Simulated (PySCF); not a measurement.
Ligand exchange on a metal centre used in film growth or etching (Ta F-CH3). Gas-phase values, no solvent.

The LUMO from two functionals at the same geometries (PBE-D3(BJ)/def2-SVP), both in PySCF: PBE-D3(BJ)/def2-TZVP and TPSSh-D3(BJ)/def2-TZVP. 

```
species                                    TPSSh-D3(BJ)/def2-TZVP (eV)
-----------------------------------------  ---------------------------
0 of 5 F replaced by CH3 ([Ta(F)5])                              -3.18
3 of 5 F replaced by CH3 ([Ta(F)2(CH3)3])                        -2.46
4 of 5 F replaced by CH3 ([Ta(F)(CH3)4])                         -2.46
5 of 5 F replaced by CH3 ([Ta(CH3)5])                            -2.00
```

**Question.** What does PBE-D3(BJ)/def2-TZVP give for each?

**Answer.** 
- 0 of 5 F replaced by CH3 ([Ta(F)5]): -3.53
- 3 of 5 F replaced by CH3 ([Ta(F)2(CH3)3]): -2.95
- 4 of 5 F replaced by CH3 ([Ta(F)(CH3)4]): -2.97
- 5 of 5 F replaced by CH3 ([Ta(CH3)5]): -2.51
Over these rows, drawn at random from the members with no instability flagged (it was tested for open shells, ions and some series alone), PBE minus TPSSh-D3(BJ): mean -0.47 eV, from -0.51 eV to -0.36 eV.
